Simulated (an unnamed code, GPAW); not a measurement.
# 1,4-phenylene between two Al chains: relaxation, then transmission at several levels, part 2 of 4

Wanted: T(E) of 1,4-phenylene between two Al chains at a relaxed geometry in two programs, beside the unrelaxed structure.

GPAW 26.7.0 and the unnamed code; unnamed-code plane waves; relaxation of the junction with the lead ends held; PAW set soft_1 (the session's first sound run).

So far. Step 2 (Relaxation): The relaxation lowered the energy of the cell by 1.19 eV.

### 3. Plane-wave reference (PBE)

A plane-wave run comes first: its basis does not favour the atoms, so it serves as the reference for the orbital bases.

This step: unnamed-code plane waves; Landauer transmission by layers, zero bias; PAW set soft_1 (unnamed code).

input.yaml reads:

```yaml
crystal:
  lattice:
    - [10.7981810155, 0.0, 0.0]
    - [0.0, 9.0, 0.0]
    - [0.0, 0.0, 37.8096518313]
  atoms:
    - { symbol: Al, position: [0.5, 0.5, 0.0317379278] }
    - { symbol: Al, position: [0.5, 0.5, 0.0952137834] }
    - { symbol: Al, position: [0.5, 0.5, 0.158689639] }
    - { symbol: Al, position: [0.5, 0.5, 0.2221654946] }
    - { symbol: Al, position: [0.5, 0.5, 0.2856413502] }
    - { symbol: Al, position: [0.6046034882, 0.4974879406, 0.3476428144] }
    - { symbol: Al, position: [0.4852100391, 0.4993984146, 0.4086536039] }
    - { symbol: C, position: [0.4987750915, 0.4989789871, 0.4617953381] }
    - { symbol: H, position: [0.6992106866, 0.4930890704, 0.468081067] }
    - { symbol: H, position: [0.2983093455, 0.504779013, 0.4679648463] }
    - { symbol: C, position: [0.6098017385, 0.4957925356, 0.4816423182] }
    - { symbol: C, position: [0.3877480798, 0.502204741, 0.4815950213] }
    - { symbol: C, position: [0.6096425163, 0.4958059589, 0.5186775625] }
    - { symbol: C, position: [0.3875968445, 0.5023238344, 0.5186089909] }
    - { symbol: H, position: [0.6989305751, 0.4932319802, 0.532307842] }
    - { symbol: H, position: [0.298059181, 0.504990239, 0.5321844833] }
    - { symbol: C, position: [0.4984747556, 0.4991303656, 0.5384619485] }
    - { symbol: Al, position: [0.4857023835, 0.4999603271, 0.591610024] }
    - { symbol: Al, position: [0.6052106206, 0.495620178, 0.6525768667] }
    - { symbol: Al, position: [0.5, 0.5, 0.7143586498] }
    - { symbol: Al, position: [0.5, 0.5, 0.7778345054] }
    - { symbol: Al, position: [0.5, 0.5, 0.841310361] }
    - { symbol: Al, position: [0.5, 0.5, 0.9047862166] }
    - { symbol: Al, position: [0.5, 0.5, 0.9682620722] }
kpoints:
  mp_grid: { grid: [1, 1, 2] }
hamiltonian:
  xc: pbe
  pseudopotentials: { kind: paw, paw: { folder: soft_1 } }
scf:
  occupations: { method: fermi_dirac, width: 0.1 }
output:
  transmission:
    leads: [[0, 1]]
    e_range: [-2, 2]
    de: 0.025
    kmesh: [1, 1]
    reduced_basis: true
  write_potential: true
  write_density: true
  volumetric_format: npy
```

Launch:

```sh
$ dft run input.yaml --threads 4 --pin off --max-ram 8192MiB --backend cpu --events-out ev --progress --plain --runs-dir out
```

Numbers of over 12 decimals in the logs are rounded to 6 here.

Output:

```text
[...]
Crystal: 24 atoms, lattice volume = 3674.479 Å³
Basis set: ecut = 420 eV, 71721 PW (Γ)
Bands: 59, of which v1, the nominal top of the filled ones, is band 35 counted from 1 (34 counted from 0)
Symmetry: 1 space group operations
[...]
k-points: 2
[...]
SCF iter   1: F=—  HF=-9081.115004 eV  |F-HF|=—  |Δ(HF+E_count)|=         —  Δρ=3.04e-2  dr2=1.34e2  ethr=3.10e-3  ⟨swp⟩=15.5  Hψ=750  notcnv=0
[...]
SCF iter  17: F=-9067.265543 eV  HF=-9067.265543 eV  |F-HF|=1.17e-8  |Δ(HF+E_count)|=   1.27e-7  Δρ=7.64e-7  dr2=3.93e-8  ethr=1.43e-10  ⟨swp⟩=21.0  Hψ=665  notcnv=0
SCF 1 converged in 17 iterations: F = -9067.265543 eV  dr2 = 3.93e-8
[...]
transmission: 47 of 282 steps passed
transmission: 94 of 282 steps passed
[...]
transmission: 282 of 282 steps passed
WARN: The output density's exchange-correlation potential varies sharply where the density is thin. Do not read a vacuum level from v_tot or v_xc, or from such a field of the output density. On a cell that repeats whose density bears no net charge and no dipole along the vacuum's axis use v_es (v_loc + v_h of the components); under efield.dipole_correction with no amplitude use v_es + v_field, which holds any externa [...]
SCF converged after 17 iterations
Free energy (F): -9067.265543 eV
[...]
Internal energy: -9066.635883 eV  (E = F + TS)
E sigma→0 (E₀):  -9066.950713 eV
Entropy (-TS):   -0.629660 eV (-26.236 meV/atom)
Fermi energy:    -3.065356 eV
[...]
--- Band table (eV) ---
  k-point 0: bands = [... 31 lower, -3.3951, -3.3019, -3.2280, -3.1658, -2.9846, -2.9165, -2.7885, -2.6770, ... 20 higher]
  k-point 1: bands = [... 31 lower, -3.3979, -3.3114, -3.2238, -3.1368, -2.9902, -2.9851, -2.6707, -2.6655, ... 20 higher]
--- Transmission ---
  basis      : 855 plane waves across, 47 finite elements along
  points     : 1, standing for a mesh of 1 x 1
  filling    : by the input's occupations and mesh, since the crystals that have channels conduct as metals do. If one of these is a semiconductor, that mesh has misplaced its level
  energies   : 161 from -2.000000 to 2.000000 eV about the Fermi level, 0.025000 eV apart; the leads are filled to 0.000000 eV, and channels, transmission and decay are at 0.000000 eV
  crystal 0  : Al1, at the sites [0, 1], period 2.4000 Å, over 24.00 Å; its Hamiltonian steps by up to 3.2 meV
    offset         : up to 0.0000 Å between an atom of the period and one for which it stands
    filled         : 16.5 meV over the level at which it is neutral
    channels       : 2.000000e0 a spin
    conductance    : 1.5945e14 S/m² at 300 K; may be off by some 0.0 % by where its bands' edges are placed, 0.0 % from the distance to neutral
  junction   : crystal 0 to crystal 0, 0.70 to 36.11 Å
    transmission   : 1.187354e-1 a spin
    error estimate : 4.274059e-5 a spin from the reduction of the transverse basis, at the most 7.911662e-4 at 1.575000 eV
    conductance    : 9.8098e12 S/m² at 300 K (9.8080e12 on every other energy)
    error estimate : 0.0 % from the energy spacing and 0.0 % from band edges of the leads and from resonances (wavevectors taken as independent; lower de), 0.0 % from the reduction of the transverse basis, 4.1 % from the steps of its leads' Hamiltonians or their offsets (lay more layers), 10.0 % from the distance to neutral
    resistance     : 9.5668e-2 Ω µm² beyond half of each lead's own
```

Wall time 1.9 min (4 threads of Intel Xeon Platinum 8488C (Sapphire Rapids), shared host); peak memory 3.2 GiB; 3.6 min of CPU time.

Numbers from this step:

| Item | Value |
| --- | --- |
| free energy | -9067.2655 eV |
| lead level | 0 eV from the Fermi level |
| transmission at the Fermi level (one spin) | 0.1187 |
| open channels of the lead at the Fermi level (one spin) | 2 |
| step of the potential along the lead | 3.2 meV |
| offset of the lead | 0 Å |
| filling of the lead less its bulk value, in size | 16.5 meV |
| conductance | 0.1230 G₀ |

One spin. The transmission, zone mean by energy, zero at the Fermi level:

```csv
energy (eV),"transmission, zone mean"
-2.000,0.161
-1.800,0.224
-1.650,0.260
-1.600,0.252
-1.400,0.0815
-1.200,0
-1.000,0
-0.800,0
-0.600,0
-0.400,1.3e-4
-0.200,0.0228
0.000,0.119
0.200,0.362
0.400,0.581
0.450,0.589
0.600,0.543
0.800,0.475
1.000,0.512
1.200,0.636
1.400,0.835
1.600,1.02
1.800,1.11
2.000,1.10
```

One spin. Table of open channels, zone mean by energy, zero at the Fermi level:

```csv
energy (eV),"open channels, zone mean"
-2.000,1
-1.900,1
-1.800,1
-1.700,1
-1.600,1
-1.500,1
-1.400,1
-1.300,1
-1.200,0
-1.100,0
-1.000,0
-0.900,0
-0.800,0
-0.700,0
-0.600,0
-0.500,0
-0.400,1
-0.300,2
-0.200,2
-0.100,2
0.000,2
0.100,2
0.200,2
0.300,2
0.400,2
0.500,2
0.600,2
0.700,2
0.800,2
0.900,2
1.000,3
1.100,3
1.200,3
1.300,3
1.400,3
1.500,3
1.600,3
1.700,3
1.800,3
1.900,3
2.000,3
```

Crystal 0, spin -, k parallel (0, 0); distinct values, listed up to 1.5 1/Å. Im kz of the slowest decaying states against energy, zero at the Fermi level:

```csv
energy (eV),decay 1 (Å⁻¹),decay 2 (Å⁻¹),decay 3 (Å⁻¹),decay 4 (Å⁻¹)
-2.0000,0.670,0.673,1.16,1.26
-1.7500,0.615,0.618,1.13,1.24
-1.5000,0.555,0.558,1.10,1.21
-1.2500,0.487,0.491,1.07,1.18
-1.0000,0.0793,0.409,0.414,1.04
-0.7500,0.104,0.311,0.317,1.01
-0.5000,0.116,0.163,0.174,0.977
-0.2500,0.121,0.943,1.06,1.13
0.0000,0.119,0.907,1.03,1.10
0.2500,0.110,0.870,1.00,1.07
0.5000,0.0932,0.832,0.968,1.04
0.7500,0.0624,0.791,0.933,1.01
1.0000,0.748,0.898,0.979,1.01
1.2500,0.703,0.860,0.944,0.976
1.5000,0.654,0.821,0.909,0.941
1.7500,0.602,0.780,0.872,0.905
2.0000,0.544,0.737,0.833,0.868
```

Crystal 0, spin -, k parallel (0, 0). Re kz of states that move upwards against energy, zero at the Fermi level:

| energy (eV) | channel 1 (Å⁻¹) | channel 2 (Å⁻¹) | channel 3 (Å⁻¹) |
| --- | --- | --- | --- |
| -2.000 | 1.13 | - | - |
| -1.900 | 1.15 | - | - |
| -1.800 | 1.16 | - | - |
| -1.700 | 1.18 | - | - |
| -1.600 | 1.20 | - | - |
| -1.500 | 1.22 | - | - |
| -1.400 | 1.24 | - | - |
| -1.300 | 1.27 | - | - |
| -1.200 | - | - | - |
| -1.100 | - | - | - |
| -1.000 | - | - | - |
| -0.900 | - | - | - |
| -0.800 | - | - | - |
| -0.700 | - | - | - |
| -0.600 | - | - | - |
| -0.500 | - | - | - |
| -0.400 | 0.0374 | - | - |
| -0.300 | 0.161 | 0.172 | - |
| -0.200 | 0.233 | 0.240 | - |
| -0.100 | 0.287 | 0.293 | - |
| 0.000 | 0.332 | 0.337 | - |
| 0.100 | 0.372 | 0.377 | - |
| 0.200 | 0.408 | 0.413 | - |
| 0.300 | 0.441 | 0.445 | - |
| 0.400 | 0.472 | 0.476 | - |
| 0.500 | 0.501 | 0.505 | - |
| 0.600 | 0.529 | 0.532 | - |
| 0.700 | 0.555 | 0.558 | - |
| 0.800 | 0.579 | 0.582 | - |
| 0.900 | 0.603 | 0.606 | - |
| 1.000 | -1.26 | 0.626 | 0.629 |
| 1.100 | -1.24 | 0.648 | 0.651 |
| 1.200 | -1.22 | 0.670 | 0.672 |
| 1.300 | -1.20 | 0.690 | 0.693 |
| 1.400 | -1.19 | 0.710 | 0.713 |
| 1.500 | -1.17 | 0.730 | 0.732 |
| 1.600 | -1.16 | 0.749 | 0.751 |
| 1.700 | -1.15 | 0.768 | 0.770 |
| 1.800 | -1.13 | 0.786 | 0.788 |
| 1.900 | -1.12 | 0.804 | 0.805 |
| 2.000 | -1.11 | 0.821 | 0.823 |

The electrostatic potential energy of an electron (with the applied field's), less the Fermi level, planar mean oscillates, so the rows of the table below give means over windows of 2.36 Å about each position, cut where the curve ends. Its first 14 maxima inside the range that stand out by 2 % of the span (Å: eV): 2.4: 3.90, 4.7: 3.90, 7.2: 3.89, 9.6: 3.80, 12.0: 3.72, 14.2: 3.55, 16.7: 3.42, 18.9: 3.19, 21.1: 3.41, 23.6: 3.55, 25.8: 3.72, 28.2: 3.80, 30.6: 3.89, 33.1: 3.90. Its first 14 minima: 1.5: 3.35, 3.8: 3.35, 5.8: 3.35, 8.7: 3.30, 11.1: 3.22, 13.4: 3.18, 15.8: 2.81, 17.9: 1.79, 19.9: 1.79, 22.0: 2.81, 24.4: 3.18, 26.7: 3.22, 29.1: 3.30, 32.0: 3.35.

Electrostatic potential energy of an electron (with the applied field's), less the Fermi level, planar mean against z; means over each step:

z (Å), electrostatic potential energy of an electron (with the applied field's), less the Fermi level, planar mean (eV) and a bar from the least value:
```
     1.18       3.56 ##############################
     3.54       3.55 ##############################
     5.90       3.55 ##############################
     8.26       3.51 #############################
    10.62       3.43 ##########################
    12.98       3.38 #########################
    15.34       3.10 ################
    17.70       2.55 
    20.06       2.55 
    22.42       3.09 ################
    24.78       3.37 #########################
    27.14       3.43 ##########################
    29.50       3.51 #############################
    31.86       3.55 ##############################
    34.22       3.55 ##############################
    36.58       3.54 ##############################
```

Valence density, planar mean against z:

| z (Å) | valence density, planar mean (e/Å³) |
| --- | --- |
| 0 | 0.0147 |
| 1 | 0.0109 |
| 2 | 0.0142 |
| 3 | 0.0131 |
| 4 | 0.0119 |
| 5 | 0.0146 |
| 6 | 0.0106 |
| 7 | 0.0147 |
| 8 | 0.0118 |
| 9 | 0.0134 |
| 10 | 0.0137 |
| 11 | 0.0114 |
| 12 | 0.0146 |
| 13 | 0.0121 |
| 14 | 0.0148 |
| 15 | 0.0134 |
| 16 | 0.0101 |
| 17 | 0.0328 |
| 18 | 0.0968 |
| 19 | 0.0554 |
| 20 | 0.0992 |
| 21 | 0.0243 |
| 22 | 0.00917 |
| 23 | 0.0147 |
| 24 | 0.0143 |
| 25 | 0.0126 |
| 26 | 0.0147 |
| 27 | 0.0108 |
| 28 | 0.0142 |
| 29 | 0.0122 |
| 30 | 0.0130 |
| 31 | 0.0144 |
| 32 | 0.0108 |
| 33 | 0.0147 |
| 34 | 0.0109 |
| 35 | 0.0141 |
| 36 | 0.0132 |
| 37 | 0.0118 |

The largest of the program's own error estimates on the conductance is 10 %. T at the Fermi level is 0.119 of 2 open channels a spin.

[end of part 2 of 4]

[Logs are printed without paths, hosts, clocks, repeated set-up lines and the standing remarks that a program may print on its own settings, such as how far it seeks lower states.]

[Hosts, paths, dates, database ids (printed as entryN), source tags and the programs' standing remarks are cut or masked in the printed files.]
